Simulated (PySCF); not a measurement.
Gas-phase reaction: 2 TiCl₄ + N₂H₂ + 4 HCl ⇌ 2 TiCl₄.NH₃ + 4 Cl

Computed with PySCF and rigid-rotor harmonic-oscillator thermochemistry at 1 bar. † marks an energy on the PBE0/def2-TZVP geometry and frequencies; other levels use their own. MP2 freezes the core. 6-31G* has spherical d functions here. Open shells (unrestricted): Cl (multiplicity 2); the rest are closed-shell singlets. Spin-orbit splitting is ignored; it lowers the true energy and changes the entropy of Cl. B3LYP is the form with VWN-RPA correlation. Adducts (TiCl₄.NH₃) have no counterpoise correction, and HF, PBE, BLYP, B3LYP and PBE0 lack dispersion. TiCl₄.NH₃: computed as isolated molecules; such fragments, hydroxides, amides, oligomers or adducts are transient or little studied in the gas. MP2 isn't extrapolated to the basis-set limit.

```tsv
level	ΔH°(298 K), kJ
B3LYP/def2-TZVP†	(withheld)
HF/6-31G*	58
MP2/def2-TZVPP†	453
PBE/def2-TZVP†	499
PBE0/def2-SVP†	(withheld)
```

Problem. Fill in the missing entries.

Solution. 
- B3LYP/def2-TZVP†, ΔH°(298 K), kJ: 445
- PBE0/def2-SVP†, ΔH°(298 K), kJ: 394
